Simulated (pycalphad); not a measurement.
All values are pycalphad results on the COST 507 light-alloy database (1999) (1 atm), not direct measurements. The data set is of 1999 and partly superseded. Amounts are mole fractions of atoms.

**Question.** Give the equilibrium state of Sn-2.04Al (at.%) at 127 °C.

**Answer.** 
```
T = 400.00 K, P = 101325 Pa, N = 1 mol of atoms
G = -20724 J/mol, H = 2886 J/mol, S = 59.02 J/(mol K)  (SER reference)
chemical potentials (J/mol): Sn -20911, Al -11710
phase             fraction      x(Sn)      x(Al)
BCT_A5              0.9818     0.9978     0.0022
FCC_A1              0.0182   1.76e-06     1.0000
```

FCC_A1 is fcc; BCT_A5 is bct (Sn).
